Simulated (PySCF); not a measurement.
Be(H)(NMe2), SMILES [N]([BeH])(C)C (C2H7BeN), PBE0/def2-SVP optimised geometry.

```
11

Be    -0.81     0.00     0.00
H     -2.15     0.00     0.00
N      0.70     0.00     0.00
C      1.49    -0.69    -0.99
C      1.49     0.69     0.99
H      2.15     0.00    -1.55
H      2.15    -1.46    -0.53
H      0.86    -1.20    -1.72
H      2.15     0.00     1.55
H      2.15     1.46     0.53
H      0.85     1.20     1.72
```

Density from PySCF with PBE0/def2-TZVP at that geometry.

Minimum of the electron density along straight lines between bonded atoms, close to the bond critical point (lines longer than 1.1 times the sum of covalent radii, or with two minima, are not listed):

```csv
bond,length / Å,ρ at the minimum / e bohr⁻³,∇²ρ there / e bohr⁻⁵,position (fraction from the first atom)
Be1–H2,1.336,[?],[?],0.43
Be1–N3,1.511,0.121,[?],0.35
N3–C4,1.442,0.276,-0.74,0.59
N3–C5,1.442,0.276,-0.74,0.59
C4–H6,1.108,0.271,-0.91,0.64
C4–H7,1.108,0.271,-0.91,0.64
C4–H8,1.102,0.274,-0.94,0.64
C5–H9,1.108,0.271,-0.91,0.64
C5–H10,1.108,0.271,-0.91,0.64
C5–H11,1.102,0.274,-0.94,0.64
```

Problem. Fill in the missing entries.

Solution. 
- Be1–H2, ρ at the minimum / e bohr⁻³: 0.091
- Be1–H2, ∇²ρ there / e bohr⁻⁵: 0.24
- Be1–N3, ∇²ρ there / e bohr⁻⁵: 0.80
